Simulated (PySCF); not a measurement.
Gas-phase reaction: GeH3 + 2 O2 + H → Ge(OH)4

Method: PySCF energies plus ideal-gas RRHO corrections (1 bar). † marks an energy on the PBE0/def2-TZVP geometry and frequencies; other levels use their own. MP2 freezes the core. 6-31G* has spherical d functions here. Open shells (unrestricted): GeH3 (multiplicity 2), O2 (multiplicity 3), H (multiplicity 2); the rest are closed-shell singlets. B3LYP is the form with VWN-RPA correlation. Ge: all electrons, no relativistic terms. GeH3, Ge(OH)4: computed as isolated molecules; such fragments, hydroxides, amides, oligomers or adducts are transient or little studied in the gas. MP2 isn't extrapolated to the basis-set limit; its ΔH°(298 K) is -1345.3 kJ in def2-SVP and -1482.5 kJ in def2-TZVPP. The harmonic model lacks anharmonicity and excited electronic states, which grow with temperature; levels with a mode under 35 cm⁻¹ are left out. Internal rotation in Ge(OH)4 is treated as a harmonic vibration of one conformer, which makes the entropy rough.

ΔH° and ΔS° at 298 K: B3LYP/6-31G* -1220 kJ, -403 J/K; HF/6-31G* -1073 kJ, -408 J/K; M06-2X/def2-TZVP† -1459 kJ, -402 J/K; MP2/def2-TZVPP† -1482 kJ, -402 J/K; PBE/def2-SVP -1237 kJ, -399 J/K; PBE/def2-TZVP† -1290 kJ, -402 J/K.

Problem. With the heat capacities included, give log10 K (1 bar) at 600, 1000, 1200, 1400, 2000 K from B3LYP/6-31G*, HF/6-31G*, M06-2X/def2-TZVP†, MP2/def2-TZVPP†, PBE/def2-SVP, PBE/def2-TZVP†.

Solution. 
```
T (K)  B3LYP/6-31G*  HF/6-31G*  M06-2X/def2-TZVP†  MP2/def2-TZVPP†  PBE/def2-SVP  PBE/def2-TZVP†
-----  ------------  ---------  -----------------  ---------------  ------------  --------------
600            85.2       72.2              106.1            108.1          86.9            91.4
1000           42.9       35.0               55.5             56.7          44.1            46.7
1200           32.4       25.8               42.9             43.9          33.4            35.5
1400           24.9       19.2               33.9             34.8          25.8            27.6
2000           11.4        7.4               17.8             18.4          12.1            13.3
```
